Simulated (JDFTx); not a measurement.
```json
{
 "surface": "ScPd(100), Pd outermost, slab composition Sc2Pd3",
 "bulk": "ScPd, Pm-3m, lattice of mp-2781 (not re-optimised)",
 "slab": "5 atoms in 5 planes, 1x1, 6.2 Å between the outermost planes",
 "in-plane cell": "3.299 × 3.299 Å, 10.89 Å²",
 "cell_height": "22.6 Å",
 "sampling": "6×6×1 k mesh, Fermi smearing 0.01 Ha, no spin polarisation"
}
```

Whether this polymorph is the ambient one wasn't checked. Neither spin polarisation nor a larger cell was tried.

Profiles through the double layer of this slab, charged, in nonlinear PCM (GLSSA13), water, 1 M NaF; PBE, GBRV ultrasoft potentials, plane waves to 20/100 Ha, a modified build of JDFTx. z is the height above the outermost atoms, φ the plane-averaged electrostatic potential energy of an electron (zero in the bulk liquid), ρ_b the bound charge of solvent and ions, s the cavity shape function (0 in the solid, 1 in the liquid).

```json
[
 {"z (Å)": "0.83", "n (e/Å³)": "0.1911", "s": "0.00", "φ (eV)": "-2.410", "ρ_b (10⁻³ e/Å³)": "-0.41"},
 {"z (Å)": "1.29", "n (e/Å³)": "0.0413", "s": "0.02", "φ (eV)": "-0.997", "ρ_b (10⁻³ e/Å³)": "-3.44"},
 {"z (Å)": "1.75", "n (e/Å³)": "0.0111", "s": "0.29", "φ (eV)": "-0.155", "ρ_b (10⁻³ e/Å³)": "-6.70"},
 {"z (Å)": "2.21", "n (e/Å³)": "0.0033", "s": "0.87", "φ (eV)": "-0.021", "ρ_b (10⁻³ e/Å³)": "0.22"},
 {"z (Å)": "2.68", "n (e/Å³)": "0.0011", "s": "1.00", "φ (eV)": "-0.016", "ρ_b (10⁻³ e/Å³)": "1.13"},
 {"z (Å)": "3.14", "n (e/Å³)": "0.0003", "s": "1.00", "φ (eV)": "-0.014", "ρ_b (10⁻³ e/Å³)": "0.38"},
 {"z (Å)": "3.60", "n (e/Å³)": "0.0001", "s": "1.00", "φ (eV)": "-0.011", "ρ_b (10⁻³ e/Å³)": "0.12"},
 {"z (Å)": "4.06", "n (e/Å³)": "0.0000", "s": "1.00", "φ (eV)": "-0.010", "ρ_b (10⁻³ e/Å³)": "0.04"},
 {"z (Å)": "4.52", "n (e/Å³)": "0.0000", "s": "1.00", "φ (eV)": "-0.008", "ρ_b (10⁻³ e/Å³)": "0.01"},
 {"z (Å)": "4.98", "n (e/Å³)": "0.0000", "s": "1.00", "φ (eV)": "-0.007", "ρ_b (10⁻³ e/Å³)": "0.00"},
 {"z (Å)": "5.44", "n (e/Å³)": "0.0000", "s": "1.00", "φ (eV)": "-0.006", "ρ_b (10⁻³ e/Å³)": "0.00"},
 {"z (Å)": "5.90", "n (e/Å³)": "0.0000", "s": "1.00", "φ (eV)": "-0.005", "ρ_b (10⁻³ e/Å³)": "0.00"},
 {"z (Å)": "6.36", "n (e/Å³)": "0.0000", "s": "1.00", "φ (eV)": "-0.005", "ρ_b (10⁻³ e/Å³)": "0.00"},
 {"z (Å)": "6.83", "n (e/Å³)": "0.0000", "s": "1.00", "φ (eV)": "-0.004", "ρ_b (10⁻³ e/Å³)": "0.00"},
 {"z (Å)": "7.29", "n (e/Å³)": "0.0000", "s": "1.00", "φ (eV)": "-0.003", "ρ_b (10⁻³ e/Å³)": "0.00"},
 {"z (Å)": "7.75", "n (e/Å³)": "0.0000", "s": "1.00", "φ (eV)": "-0.003", "ρ_b (10⁻³ e/Å³)": "0.00"}
]
```

Question: Is the electrode positively or negatively charged, and roughly by how much?

Answer: Positively: σ = 6.4 μC/cm² per face. The liquid's bound charge is of the opposite sign overall, and far from the surface φ decays with the screening length (3.0 Å).
